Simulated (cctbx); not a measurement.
## Accept or mend?

Cell a = 10.3370 Å, b = 10.3370 Å, c = 6.5130 Å, α = 90.00°, β = 90.00°, γ = 90.00°; space group I4_1/amd (no. 141, origin choice 1).

Simulated single-crystal data (cctbx): Mo Kα, λ = 0.71073 Å, to d = 0.7 Å, 50 % of the full sphere, strongest reflection 70000 counts, noise from counting, a 6 % proportional error and a noise floor of 8 counts (s.d.); no absorption.

An anisotropic refinement with weights 1/σ² prints:

```text
Rint 0.047, 295 unique reflections to 0.70 A
cycle     R1     wR2    GooF  max shift (A)
   1  0.1123  0.3282  11.971   0.00163
   2  0.0374  0.1287   4.692   0.00023
final R1 0.0373 wR2 0.1286 GooF 4.690  parameters 17  data/parameter 17.4
atom        x        y        z      Ueq    occ   su(xyz)  su(Uiso or U11)
Pb1    0.00000  0.75000  0.12500   0.0021  1.000  0.00000  0.0004
Ce1    0.00000  0.00000  0.50000   0.0028  1.000  0.00000  0.0005
Ni1    0.86864  0.69572  0.43490   0.0093  1.000  0.00025  0.0007
Pd1    0.00000  0.50000  0.25000   0.0337  1.000  0.00000  0.0015
difference map: max 8.25 min -9.22 rms 0.97
Q1    0.0000  0.2500  0.1250    8    8.25  0.00 A from Pb1
Q2    0.0000  0.0000  0.5000    4    4.27  0.00 A from Ce1
Q3    0.1495  0.2051  0.8020   32    2.36  0.23 A from Ni1
Q4    0.0498  0.0770  0.2216   32    1.60  1.63 A from Ni1
Q5    0.0508  0.1310  0.1324   32    1.55  1.34 A from Pb1
Q6    0.0705  0.0705  0.0000   16    1.31  1.03 A from Pd1
```

**Question.** Can this result stand? If not, what is the likely fault?

Mend it. The fault: wrong element: Pd1 is Ni. Against the right model at the same level, R1 goes from 0.0122 to 0.0373 and GooF from 0.96 to 4.69, U of Pd1 swells from 0.0122 to 0.0337 Å², U of Pb1 shrinks from 0.0041 to 0.0021 Å², U of Ce1 shrinks from 0.0050 to 0.0028 Å², the top difference peak, 8.2 e/Å³, lies on Pb1 and a hole of -9.2 e/Å³ opens. Pd1 has 18 electrons too many and its U swells to shed them, as expected.

The compound is CeNi9Pb2. The right model at the same level gives:

```text
Rint 0.047, 295 unique reflections to 0.70 A
cycle     R1     wR2    GooF  max shift (A)
   1  0.0251  0.0857   3.125   0.00146
   2  0.0122  0.0264   0.964   0.00000
final R1 0.0122 wR2 0.0264 GooF 0.964  parameters 17  data/parameter 17.4
atom        x        y        z      Ueq    occ   su(xyz)  su(Uiso or U11)
Pb1    0.00000  0.75000  0.12500   0.0041  1.000  0.00000  0.0001
Ce1    0.00000  0.00000  0.50000   0.0050  1.000  0.00000  0.0001
Ni1    0.86847  0.69589  0.43514   0.0114  1.000  0.00005  0.0002
Ni2    0.00000  0.50000  0.25000   0.0122  1.000  0.00000  0.0003
difference map: max 1.14 min -1.23 rms 0.29
Q1    0.0000  0.2575  0.3851   16    1.20  1.48 A from Ni1
Q2    0.2449  0.2449  0.0000   16    0.95  1.44 A from Ni1
Q3    0.0524  0.1280  0.1220   32    0.80  1.37 A from Pb1
Q4    0.0611  0.2085  0.8620   32    0.78  0.80 A from Ni1
Q5    0.0000  0.0000  0.0000    4    0.77  0.00 A from Ni2
Q6    0.1982  0.1982  0.5000   16    0.74  1.36 A from Ni1
```

This is a model crystal, built by substitution and not relaxed, with assumed displacement parameters.

Run times and hardware (cctbx, CeNi9Pb2), all on 1 thread of Arm Neoverse V2, shared host:

| run | wall time |
| --- | --- |
| refinement | 0.4 s |
| refinement (altered settings) | 0.43 s |

[Middle refinement cycles are left out of these outputs.]

[Logs are printed without paths, hosts, clocks, repeated set-up lines and the standing remarks that a program may print on its own settings, such as how far it seeks lower states.]
